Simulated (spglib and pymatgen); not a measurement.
# LuAl7Fe5 structure problem

```cif
data_Al14Fe10Lu2
_chemical_formula_sum 'Lu2 Al14 Fe10'
_space_group_name_H-M_alt 'Imm2'
_space_group_IT_number 44
_space_group_name_Hall 'I 2 -2'
_cell_length_a 4.96835
_cell_length_b 8.62953
_cell_length_c 8.63193
_cell_angle_alpha 90.000
_cell_angle_beta 90.000
_cell_angle_gamma 90.000
loop_
_atom_site_label
_atom_site_type_symbol
_atom_site_symmetry_multiplicity
_atom_site_Wyckoff_symbol
_atom_site_fract_x
_atom_site_fract_y
_atom_site_fract_z
_atom_site_occupancy
Lu1 Lu 2 b 0.00000 0.50000 0.00494 1
Al1 Al 2 b 0.50000 0.00000 0.16001 1
Al2 Al 2 b 0.00000 0.50000 0.33867 1
Al3 Al 4 d 0.00000 0.15744 0.99318 1
Al4 Al 2 a 0.00000 0.00000 0.27375 1
Al5 Al 4 d 0.00000 0.20887 0.50346 1
Fe1 Fe 8 e 0.24910 0.25005 0.24842 1
Fe2 Fe 2 a 0.00000 0.00000 0.73439 1
```

**Question.** List the strongest reflections for Cu Kα radiation (λ = 1.54184 Å).

**Answer.** Simulated powder pattern, Cu Kα, λ = 1.54184 Å (kinematic, ideal powder, no thermal factors, no anomalous dispersion; the 30 strongest lines at most, above 1 %, up to 2θ = 90°):

| 2θ (°) | I/Imax (%) | hkl |
|---|---|---|
| 14.51 | 67 | (011) |
| 20.63 | 43 | (101)+(110) |
| 29.27 | 37 | (022) |
| 29.30 | 84 | (112)+(121) |
| 32.81 | 17 | (013) |
| 32.82 | 15 | (031) |
| 36.07 | 26 | (103) |
| 36.08 | 21 | (130) |
| 39.15 | 13 | (211) |
| 41.86 | 39 | (004) |
| 41.87 | 37 | (040) |
| 41.89 | 96 | (132)+(123) |
| 41.96 | 100 | (220)+(202) |
| 44.54 | 10 | (033) |
| 47.18 | 18 | (222) |
| 49.62 | 21 | (213)+(231) |
| 56.43 | 16 | (143)+(134) |
| 58.66 | 9.0 | (233) |
| 60.70 | 16 | (044) |
| 60.77 | 23 | (224) |
| 60.78 | 14 | (242) |
| 60.87 | 11 | (312)+(321) |
| 64.98 | 8.6 | (303)+(330) |
| 68.80 | 14 | (116)+(062) |
| 68.95 | 21 | (332)+(323) |
| 76.47 | 12 | (136) |
| 76.49 | 8.2 | (163) |
| 76.52 | 9.9 | (206) |
| 76.54 | 14 | (260) |
| 76.73 | 8.4 | (400) |

Coordinates from mp-1222470 of the Materials Project (computed, not measured). By spglib and pymatgen, symprec 0.01 Å.
